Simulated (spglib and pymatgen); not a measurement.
Space group Pm-3m (No. 221); a = 2.8904 Å, b = 2.8904 Å, c = 2.8904 Å, α = 90.00°, β = 90.00°, γ = 90.00°

```
atom  site  symmetry       x       y       z
----  ----  --------  ------  ------  ------
V       1a      m-3m  0.0000  0.0000  0.0000
Co      1b      m-3m  0.5000  0.5000  0.5000
```

**Question.** What layers does a cut along (111) meet, and what is the surface unit cell?

**Answer.** Surface mesh 4.088 Å × 4.088 Å, angle 120.0°, area 14.47 Å². The stacking repeats (up to a lateral shift) every 1.669 Å. Layers (atoms within 0.1 Å grouped), per mesh:

```tsv
layer	height (Å)	atoms	gap to next (Å)
1	0.00	V	0.83
2	0.83	Co	0.83
```

The structure is the DFT-relaxed one (GGA, GGA+U or r2SCAN) of Materials Project entry mp-1002109. (spglib and pymatgen; tolerance 0.01 Å.)
